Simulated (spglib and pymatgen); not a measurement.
Space group Pm-3m (No. 221); a = b = c = 3.276 Å, α = β = γ = 90.00°

| atom | site | symmetry | x | y | z |
|---|---|---|---|---|---|
| Zr | 1b | m-3m | 0.5000 | 0.5000 | 0.5000 |
| Os | 1a | m-3m | 0.0000 | 0.0000 | 0.0000 |

### Question
Compute the powder pattern for neutron radiation (λ = 1.5401 Å).

### Answer
Simulated powder pattern, neutron, λ = 1.5401 Å (kinematic, ideal powder, no thermal factors, coherent scattering alone; the 30 strongest lines at most, above 1 %, up to 2θ = 90°):

```
2θ (°)  d (Å)  I/Imax (%)          hkl
------  -----  ----------  -----------
27.19   3.276         3.8        (100)
38.83   2.317         100        (110)
48.04   1.892         1.8        (111)
56.07   1.638          27        (200)
63.41   1.465         3.5        (210)
70.30   1.338          77        (211)
83.33   1.158          32        (220)
89.67   1.092         2.9  (221)+(300)
```

The structure is the DFT-relaxed one (GGA, GGA+U or r2SCAN) of Materials Project entry mp-11541. Worked out with spglib and pymatgen to 0.01 Å.
